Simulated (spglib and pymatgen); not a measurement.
```cif
data_Cu6O24Sn8Sr2
_chemical_formula_sum 'Sr2 Cu6 Sn8 O24'
_space_group_name_H-M_alt 'Im-3'
_space_group_IT_number 204
_space_group_name_Hall '-I 2 2 3'
_cell_length_a 7.80038
_cell_length_b 7.80038
_cell_length_c 7.80038
_cell_angle_alpha 90.000
_cell_angle_beta 90.000
_cell_angle_gamma 90.000
loop_
_atom_site_label
_atom_site_type_symbol
_atom_site_symmetry_multiplicity
_atom_site_Wyckoff_symbol
_atom_site_fract_x
_atom_site_fract_y
_atom_site_fract_z
_atom_site_occupancy
Sr1 Sr 2 a 0.00000 0.00000 0.00000 1
Cu1 Cu 6 b 0.00000 0.00000 0.50000 1
Sn1 Sn 8 c 0.25000 0.25000 0.25000 1
O1 O 24 g 0.00000 0.30936 0.17137 1
```

Question: Can this crystal be polar, piezoelectric or chiral, and how many independent tensor components has it?

Answer: 
| Item | Value |
|---|---|
| Point group | m-3 |
| Centre of inversion | yes |
| Chiral (Sohncke) group | no |
| Spontaneous polarisation | forbidden |
| Dielectric tensor | 1 independent; non-zero ε11, ε22, ε33 |
| Piezoelectric tensor | all zero |
| Elastic tensor | 3 independent; non-zero C11, C12, C13, C22, C23, C33, C44, C55, C66 |

(Cartesian frame: a along x, b in the xy plane; Voigt indices.)

The structure is the DFT-relaxed one (GGA, GGA+U or r2SCAN) of Materials Project entry mp-17119. (spglib and pymatgen; tolerance 0.01 Å.)
